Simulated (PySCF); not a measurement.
Gas-phase reaction: WOCl₄ + O ⇌ WO₂Cl₂ + 2 Cl

Computed with PySCF and rigid-rotor harmonic-oscillator thermochemistry at 1 bar. † marks an energy on the PBE0/def2-TZVP geometry and frequencies. CCSD(T) freezes the core. Open shells (unrestricted): O (multiplicity 3, electronic degeneracy 9), Cl (multiplicity 2, electronic degeneracy 6); the rest are closed-shell singlets. Spin-orbit splitting is ignored; it lowers the true energy and changes the entropy of O, Cl. B3LYP is the form with VWN-RPA correlation. W: scalar-relativistic def2 core potential, no spin-orbit coupling. CCSD(T) isn't extrapolated to the basis-set limit. The harmonic model lacks anharmonicity and excited electronic states, which grow with temperature; levels with a mode under 35 cm⁻¹ are left out. Soft modes under 120 cm⁻¹ make the harmonic entropy rough for WOCl₄, WO₂Cl₂. Warning, large T1 diagnostic: WO₂Cl₂, WOCl₄ (CCSD(T)/def2-SVP†).

ΔH° and ΔS° at 298 K: B3LYP/def2-TZVP† -54 kJ, 130 J/K; BLYP/def2-TZVP† -77 kJ, 130 J/K; CCSD(T)/def2-SVP† -59 kJ, 130 J/K; HF/def2-TZVP† 17 kJ, 130 J/K.

Task: With the heat capacities included, give log10 K (1 bar) at 600, 800, 1000, 1600, 1800 K from B3LYP/def2-TZVP†, BLYP/def2-TZVP†, CCSD(T)/def2-SVP†, HF/def2-TZVP†.

Result: 
| T (K) | B3LYP/def2-TZVP† | BLYP/def2-TZVP† | CCSD(T)/def2-SVP† | HF/def2-TZVP† |
|---|---|---|---|---|
| 600 | 11.4 | 13.4 | 11.9 | 5.2 |
| 800 | 10.2 | 11.7 | 10.5 | 5.5 |
| 1000 | 9.4 | 10.6 | 9.7 | 5.7 |
| 1600 | 8.3 | 9.0 | 8.4 | 5.9 |
| 1800 | 8.0 | 8.7 | 8.2 | 5.9 |
